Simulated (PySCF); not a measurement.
Gas-phase reaction: Sn(CH₃)₄ + 4 C₃H₈ = SnH₄ + 4 C₄H₁₀ (n-butane)

Method: PySCF energies (xtb for GFN2) plus ideal-gas RRHO corrections (1 bar). † marks an energy on the PBE0/def2-TZVP geometry and frequencies; other levels use their own. CCSD(T) freezes the core. All species are closed-shell singlets. Sn: scalar-relativistic def2 core potential, no spin-orbit coupling. CCSD(T) isn't extrapolated to the basis-set limit.

BLYP/def2-TZVP† gives ΔH°(298 K) = 90 kJ.

Task: What do CCSD(T)/def2-SVP†, HF/def2-TZVP†, GFN2-xTB give?

Result: CCSD(T)/def2-SVP†: 27 kJ; HF/def2-TZVP†: 56 kJ; GFN2-xTB: -169 kJ. For scale, ΔH°(298 K) is 90 kJ at this level, 76 kJ at ωB97M-V/def2-TZVP†, and runs from -169 to 107 kJ over the 16 levels computed.
